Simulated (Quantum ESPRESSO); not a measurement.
Field gradients of Tl(BH)6 from PBE PAW (JTH datasets; density from pw.x of a modified build of Quantum ESPRESSO, gradients reconstructed from it by a script), 30 Ha, k-mesh 4×4×4 through Γ:

```yaml
crystal:
  lattice:
    - [0.00000, 5.33142, 5.33142]
    - [5.33142, 0.00000, 5.33142]
    - [5.33142, 5.33142, 0.00000]
  atoms:
    - { symbol: Tl, position: [0.75000, 0.75000, 0.75000] }
    - { symbol: Tl, position: [0.25000, 0.25000, 0.25000] }
    - { symbol: B, position: [0.21784, 0.94772, 0.78216] }
    - { symbol: B, position: [0.78216, 0.05228, 0.21784] }
    - { symbol: B, position: [0.94772, 0.21784, 0.05228] }
    - { symbol: B, position: [0.05228, 0.78216, 0.94772] }
    - { symbol: B, position: [0.78216, 0.21784, 0.94772] }
    - { symbol: B, position: [0.21784, 0.78216, 0.05228] }
    - { symbol: B, position: [0.05228, 0.94772, 0.21784] }
    - { symbol: B, position: [0.94772, 0.05228, 0.78216] }
    - { symbol: B, position: [0.94772, 0.78216, 0.21784] }
    - { symbol: B, position: [0.05228, 0.21784, 0.78216] }
    - { symbol: B, position: [0.21784, 0.05228, 0.94772] }
    - { symbol: B, position: [0.78216, 0.94772, 0.05228] }
    - { symbol: H, position: [0.90782, 0.37192, 0.09218] }
    - { symbol: H, position: [0.09218, 0.62808, 0.90782] }
    - { symbol: H, position: [0.37192, 0.90782, 0.62808] }
    - { symbol: H, position: [0.62808, 0.09218, 0.37192] }
    - { symbol: H, position: [0.09218, 0.90782, 0.37192] }
    - { symbol: H, position: [0.90782, 0.09218, 0.62808] }
    - { symbol: H, position: [0.62808, 0.37192, 0.90782] }
    - { symbol: H, position: [0.37192, 0.62808, 0.09218] }
    - { symbol: H, position: [0.37192, 0.09218, 0.90782] }
    - { symbol: H, position: [0.62808, 0.90782, 0.09218] }
    - { symbol: H, position: [0.90782, 0.62808, 0.37192] }
    - { symbol: H, position: [0.09218, 0.37192, 0.62808] }
```
Geometry: a computed entry of the Materials Project; it was not checked against measured cells. It is Tl(BH)6 in Fm-3; whether this form has been observed was not checked. Stability against distortions was not tested.

Vzz is the sum of three terms, each taken along its main axis: the smooth valence density, the ions (nucleus and frozen core) with the augmentation charges of all other spheres, and the all-electron minus smooth density in the atom's own sphere. The split hangs on the datasets.  Cores are frozen. Against all-electron runs on small test molecules, this scheme's |Vzz| missed by +19 % on B, −3 to +1 % on H.

```csv
site,smooth valence density,ions and other spheres,own sphere,Vzz (a.u.)
"B (atoms 3, 4, 5, 6, 7, 8, …)",-0.247,0.199,[?],[?]
"H (atoms 15, 16, 17, 18, 19, 20, …)",-0.466,0.664,[?],[?]
```

Complete the blanks.


- B (atoms 3, 4, 5, 6, 7, 8, …), own sphere: -0.050
- B (atoms 3, 4, 5, 6, 7, 8, …), Vzz (a.u.): -0.098
- H (atoms 15, 16, 17, 18, 19, 20, …), own sphere: -0.001
- H (atoms 15, 16, 17, 18, 19, 20, …), Vzz (a.u.): 0.197
